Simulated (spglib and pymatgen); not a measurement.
Na2BeH4 structure problem

```yaml
crystal:
  lattice:
    - [5.00563, 0.00000, 0.00000]
    - [0.00000, 4.93981, 0.00000]
    - [-1.25101, 0.00000, 6.56827]
  atoms:
    - { symbol: Na, position: [0.72267, 0.75000, 0.02938] }
    - { symbol: Na, position: [0.27733, 0.25000, 0.97062] }
    - { symbol: Na, position: [0.25387, 0.25000, 0.46647] }
    - { symbol: Na, position: [0.74613, 0.75000, 0.53353] }
    - { symbol: Be, position: [0.27933, 0.75000, 0.21758] }
    - { symbol: Be, position: [0.72067, 0.25000, 0.78242] }
    - { symbol: H, position: [0.93302, 0.25000, 0.66270] }
    - { symbol: H, position: [0.06698, 0.75000, 0.33730] }
    - { symbol: H, position: [0.82293, 0.25000, 0.99773] }
    - { symbol: H, position: [0.17707, 0.75000, 0.00227] }
    - { symbol: H, position: [0.54663, 0.48028, 0.73599] }
    - { symbol: H, position: [0.45337, 0.51972, 0.26401] }
    - { symbol: H, position: [0.45337, 0.98028, 0.26401] }
    - { symbol: H, position: [0.54663, 0.01972, 0.73599] }
```

**Question.** Write the same structure as an XYZ file.

**Answer.** 
```xyz
14
Lattice="5.0056 0.0000 0.0000 0.0000 4.9398 0.0000 -1.2510 0.0000 6.5683" Properties=species:S:1:pos:R:3 pbc="T T T"
Na     3.5807     3.7049     0.1930
Na     0.1740     1.2350     6.3753
Na     0.6872     1.2350     3.0639
Na     3.0674     3.7049     3.5044
Be     1.1260     3.7049     1.4291
Be     2.6286     1.2350     5.1391
H      3.8413     1.2350     4.3528
H     -0.0867     3.7049     2.2155
H      2.8711     1.2350     6.5534
H      0.8835     3.7049     0.0149
H      1.8155     2.3725     4.8342
H      1.9391     2.5673     1.7341
H      1.9391     4.8424     1.7341
H      1.8155     0.0974     4.8342
```

Structure: Materials Project mp-568987, relaxed with DFT. By spglib and pymatgen, symprec 0.01 Å.
